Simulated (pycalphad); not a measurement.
Source of the numbers: pycalphad with the COST 507 light-alloy database (1999); pressure 1 atm. These are 1990s assessments: newer ones move some temperatures and phases. Phase fractions are per mole of atoms. Kinetics are ignored, which matters at the lower temperatures.

**Question.** Give the equilibrium state of Al-5.555Zn (wt.%) at 380 K.

**Answer.** FCC_A1, fraction 0.996, with 4.7 Zn wt.%; HCP_ZN, fraction 0.004, with 99.95 Zn wt.%.

**Question.** Give the equilibrium state of Al-5.555Zn (wt.%) at 920 K.

**Answer.** 
```
T = 920.00 K, P = 101325 Pa, N = 1 mol of atoms
G = -37949 J/mol, H = 22761 J/mol, S = 65.99 J/(mol K)  (SER reference)
chemical potentials (J/mol): Al -37152, Zn -70782
phase             fraction      x(Al)      x(Zn)
FCC_A1              0.5466     0.9856     0.0144
LIQUID              0.4534     0.9651     0.0349
```

FCC_A1 is fcc; HCP_ZN is hcp (Zn).
